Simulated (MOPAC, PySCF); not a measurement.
CH$_{4}$Ge, SMILES `[CH3][GeH]` (lower singlet), neutral singlet in the gas phase. This singlet lies 1.08 eV below the relaxed triplet at the level frozen-core CCSD(T)/cc-pVTZ // B3LYP-D3(BJ)/def2-TZVP (unnamed code).

Z-matrix (Å, degrees):
```
C
H 1 1.0889
H 1 1.0946 2 109.39
H 1 1.0946 2 109.38 3 116.23
Ge 1 2.0072 2 112.57 4 121.88
H 5 1.6055 1 93.04 2 180.00
```
Charge 0, spin multiplicity 1.

All levels are single points at this geometry (B3LYP-D3(BJ)/def2-TZVP); Pople sets use spherical d functions. Orbital energies aren't observables, and empty levels follow the basis.

B3LYP/3-21G in PySCF gives gap (eV) = 3.29.

**Question.** Estimate the gap (eV) from each of these levels: B3LYP-D3(BJ)/def2-TZVP in PySCF; PBE-D3(BJ)/def2-TZVP in PySCF; B3LYP/6-311+G** (LANL2DZ on Ge) in PySCF; B3LYP/6-31G* in PySCF; B3LYP/LANL2DZ in PySCF; BP86/6-31G* in PySCF; PBE/6-31G* in PySCF; SVWN5/6-31G* in PySCF; HF/3-21G in PySCF; HF/STO-3G in PySCF; PM3 in MOPAC; PM6 in MOPAC.

**Answer.** 
```csv
level,gap (eV)
B3LYP-D3(BJ)/def2-TZVP in PySCF,3.43
PBE-D3(BJ)/def2-TZVP in PySCF,1.95
B3LYP/6-311+G** (LANL2DZ on Ge) in PySCF,3.35
B3LYP/6-31G* in PySCF,3.37
B3LYP/LANL2DZ in PySCF,3.33
BP86/6-31G* in PySCF,1.91
PBE/6-31G* in PySCF,1.91
SVWN5/6-31G* in PySCF,1.78
HF/3-21G in PySCF,9.08
HF/STO-3G in PySCF,10.93
PM3 in MOPAC,7.01
PM6 in MOPAC,6.61
```
